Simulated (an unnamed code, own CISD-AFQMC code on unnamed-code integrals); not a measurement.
C2H2, SMILES `C#C` (lower singlet) (charge 0, multiplicity 1). This singlet lies 3.91 eV below the relaxed triplet at the level composite: frozen-core CCSD(T) with HF/cc-pVQZ and the correlation energy extrapolated as X^-3 from cc-pVTZ and cc-pVQZ, plus phaseless AFQMC minus CCSD(T) in cc-pVTZ // B3LYP-D3(BJ)/def2-TZVP (unnamed code).

Cartesian coordinates (Å):
SMILES: C#C
```xyz
4

C      0.5837     0.1264     0.2002
C     -0.5837    -0.1264     0.2727
H      1.6204     0.3510     0.1357
H     -1.6204    -0.3509     0.3371
```
Charge 0, multiplicity 1.

Frozen-core correlation energies in cc-pVDZ at a geometry from B3LYP-D3(BJ)/def2-TZVP, on an HF energy of -76.82598 Ha (<S^2> = 0.00). Wave-function levels are from the unnamed code, the walk from an own CISD-AFQMC code on the unnamed code integrals (time step 0.005/Ha, trial state from CCSD amplitudes, largest double 0.10).

```tsv
level	correlation energy (mHa)
MP2	-254.4
CCSD	-271.6
CCSD(T)	-282.5
CCSDTQ	-283.8
```

Problem. What correlation energy does phaseless AFQMC give, and where does it lie among these levels?

Solution. -283.2 ± 0.4 mHa (one standard error). AFQMC minus each level: MP2 -28.9 mHa, CCSD -11.7 mHa, CCSD(T) -0.7 mHa, CCSDTQ +0.6 mHa.
